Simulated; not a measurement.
# Unnamed-code run on ZnF2 (Cmm2, 6 atoms in the cell): self-consistent single point

Computed with PBE, PAW files (plane waves; the unnamed code).

Input as run:

Input for the unnamed code:
```yaml
crystal:
  lattice:
    - [4.676500, 0.000000, 0.000000]
    - [0.000000, 4.676500, 0.000000]
    - [0.000000, 0.000000, 3.114350]
  atoms:
    - { symbol: Zn, position: [0.000000, 0.000000, 0.016055] }
    - { symbol: Zn, position: [0.500000, 0.500000, 0.500000] }
    - { symbol: F, position: [0.303000, 0.303000, 0.000000] }
    - { symbol: F, position: [0.803000, 0.197000, 0.500000] }
    - { symbol: F, position: [0.197000, 0.803000, 0.500000] }
    - { symbol: F, position: [0.697000, 0.697000, 0.000000] }
basis:
  ecutwfc: 420.0 eV
kpoints:
  mp_grid: { grid: [5, 5, 8] }
hamiltonian:
  xc: pbe
  pseudopotentials: { paw: { folder: ./paw }, kind: paw }
scf:
  occupations: { method: fermi_dirac, width: 0.01 eV }
output:
  forces: true
  eigenvalues: true
  stress: true
```

Log, with long lists cut:

```
WARN dft: RAYON_NUM_THREADS=1 ignored (pool sized by the plan → 1); use --threads N
Pseudopotentials: kind: paw
Pseudopotential: Zn, paw, valence charge 12
Pseudopotential: F, paw, valence charge 7
Crystal: 6 atoms, lattice volume = 68.110 Å³
Basis set: ecut = 420 eV, 1323 PW (Γ), exchange–correlation on 64×64×48 points (8 copies of the dense FFT grid, shifted against one another)
Bands: 32, of which v1, the nominal top of the filled ones, is band 26 counted from 1 (25 counted from 0)
Symmetry: 4 space group operations
Space group: Cmm2 (ITA 35), of the structure as read, at distance tolerance 4.1e-5 Å
k-points: 45 of 200 (time reversal used)
Initial density: superposition of atomic densities (chi_scale 0.1, normalization cell, long waves kept (reshape's long-wave potential 0.02 eV rms))
Initial wavefunctions: pseudopotential atomic-orbital guess
Eigensolver: davidson
Functional: x = pbe(κ = 0.804, μ = 0.2195149727645171), c = pbe(β = 0.06672455060314922)
SCF iter   1: F=—  HF=-9880.506024 eV  |F-HF|=—  |Δ(HF+E_count)|=         —  Δρ=2.01e-1  dr2=1.68e1  ethr=3.10e-3  ⟨swp⟩=6.0  Hψ=6311  notcnv=0
all-band conjugate gradients solve this SCF's bands
preconditioner: auto → Resta (q_TF=auto, 2.608 Å⁻¹)
SCF iter   2: F=—  HF=-9874.738571 eV  |F-HF|=—  |Δ(HF+E_count)|=    5.77e0  Δρ=4.20e-2  dr2=9.38e-1  ethr=3.10e-3  ⟨swp⟩=3.0  Hψ=4037  notcnv=0  defer=83
SCF iter   3: F=—  HF=-9874.145284 eV  |F-HF|=—  |Δ(HF+E_count)|=   5.93e-1  Δρ=2.52e-2  dr2=4.26e-1  ethr=1.80e-3  ⟨swp⟩=2.0  Hψ=2969  notcnv=0  defer=83
SCF iter   4: F=—  HF=-9874.046974 eV  |F-HF|=—  |Δ(HF+E_count)|=   9.83e-2  Δρ=1.19e-2  dr2=3.27e-2  ethr=8.20e-4  ⟨swp⟩=3.0  Hψ=2742  notcnv=0  defer=83
SCF iter   5: F=—  HF=-9874.087768 eV  |F-HF|=—  |Δ(HF+E_count)|=   4.08e-2  Δρ=7.39e-3  dr2=2.33e-2  ethr=6.29e-5  ⟨swp⟩=3.0  Hψ=3086  notcnv=0  defer=83
SCF iter   6: F=—  HF=-9874.079995 eV  |F-HF|=—  |Δ(HF+E_count)|=   7.77e-3  Δρ=2.25e-3  dr2=2.02e-3  ethr=4.48e-5  ⟨swp⟩=2.5  Hψ=2575  notcnv=0  defer=83
SCF iter   7: F=—  HF=-9874.079827 eV  |F-HF|=—  |Δ(HF+E_count)|=   1.68e-4  Δρ=5.69e-4  dr2=1.22e-4  ethr=3.89e-6  ⟨swp⟩=2.0  Hψ=2534  notcnv=0  defer=83
SCF iter   8: F=—  HF=-9874.079866 eV  |F-HF|=—  |Δ(HF+E_count)|=   3.92e-5  Δρ=9.65e-5  dr2=4.11e-6  ethr=2.35e-7  ⟨swp⟩=2.0  Hψ=2528  notcnv=0  defer=83
SCF iter   9: F=—  HF=-9874.079843 eV  |F-HF|=—  |Δ(HF+E_count)|=   2.35e-5  Δρ=2.68e-5  dr2=2.76e-7  ethr=7.91e-9  ⟨swp⟩=2.0  Hψ=2268  notcnv=0  defer=83
SCF iter  10: F=-9874.079843 eV  HF=-9874.079843 eV  |F-HF|=4.97e-8  |Δ(HF+E_count)|=   4.02e-8  Δρ=1.35e-5  dr2=7.03e-8  ethr=1.92e-10  ⟨swp⟩=11.4  Hψ=7364  notcnv=0
SCF 1 converged in 10 iterations: F = -9874.079843 eV  dr2 = 7.03e-8
SCF converged after 10 iterations
Free energy (F): -9874.079843 eV
Harris-Foulkes:  -9874.079843 eV  (|F-HF|=4.97e-8)
Internal energy: -9874.079843 eV  (E = F + TS)
E sigma→0 (E₀):  -9874.079843 eV
Fermi energy:    5.821332 eV
--- Per-component energies (eV) ---
  E_band       = -93.016167
  E_kinetic    = 1083.178151
  E_local      = -6188.151612  (includes V_loc(G=0)·N_el)
  E_nonlocal   = 2010.689097
  E_hartree    = 2322.347367
  E_xc         = -461.671989
  E_vxc        = -493.001448  (∫ρ·V_xc dr)
  E_paw        = -4627.552277  (= ΣΔE_a)
  E_vpaw       = -1150.427705  (= ΣTr[D̂ρ^β])
  E_aug_tail   = 0.002357  (compensation charges beyond the density's cutoff)
  E_ewald      = -4012.920937
  E_smearing   = -0.000000  (= −TS)
  E_closure    = 0.000000  (closes the sum)
  Σ components = -9874.079843   (vs F -9874.079843, Δ=0.00e0)
--- Forces (eV/Å), atoms counted from 1 ---
  atom   1  Zn    -0.00000000     0.00000000    -0.44929624
  atom   2  Zn     0.00000000    -0.00000000     0.00412436
  atom   3  F     -0.03165842    -0.03165842    -0.00803099
  atom   4  F     -0.05181438     0.05181438     0.23061656
  atom   5  F      0.05181438    -0.05181438     0.23061656
  atom   6  F      0.03165842     0.03165842    -0.00803099
  max |Σ_I F_I| component: 7.48e-7 eV/Å
--- Stress (GPa, compression-positive) ---
        8.193225      -0.114224      -0.000000
       -0.114224       8.193225      -0.000000
       -0.000000      -0.000000       9.348201
  P = ⅓ Tr σ = 8.5782 GPa (85.782 kbar)
  The stress holds the Pulay correction. Without it, at fixed plane waves, as pw.x and ABINIT print it: P = 8.0144 GPa
--- Band table (eV; the first three rows and the last of 45) ---
  k-point 0: bands = ["-18.0133", "-17.2062", "-17.1992", "-17.1527", "-2.3744", "-1.4723", "-0.6858", "-0.6713", "-0.6452", "0.5063", "0.5114", "0.6201", "0.8866", "0.9513", "0.9870", "0.9969", "1.0571", "1.4590", "1.8954", "2.3389", "2.3880", [...]
  k-point 1: bands = ["-17.9590", "-17.1981", "-17.1912", "-17.1598", "-2.2480", "-1.4212", "-0.7207", "-0.7076", "-0.5510", "0.2164", "0.6379", "0.6379", "0.7437", "0.8914", "0.9030", "0.9520", "1.0479", "1.6054", "1.7958", "2.3206", "2.4173", [...]
  k-point 2: bands = ["-17.8117", "-17.1923", "-17.1786", "-17.1716", "-1.9041", "-1.2984", "-0.7226", "-0.7111", "-0.4012", "-0.2848", "0.2353", "0.6044", "0.6096", "0.9035", "0.9147", "0.9280", "1.0342", "1.3395", "2.1430", "2.2715", "2.4554", [...]
  k-point 44: bands = ["-17.3747", "-17.3694", "-17.1981", "-17.1785", "-1.6235", "-1.5330", "-0.9342", "-0.7918", "-0.6234", "-0.3332", "-0.1821", "-0.1451", "0.6940", "0.7483", "1.0989", "1.1059", "1.2895", "1.3656", "2.2170", "2.2809", "2.4124", [...]
```

The run converged in 10 iterations.

The starting cell has typed, rounded lattice constants, without a prior relaxation at this level. Its lattice was rescaled by up to half a per cent. One atom was moved a little off its site on purpose. With a pressure of about 9 GPa the cell is away from its equilibrium volume at this level. The unnamed code's pressure includes its estimate of the finite-basis (Pulay) stress. Without the estimate this run gives 8.01 GPa.
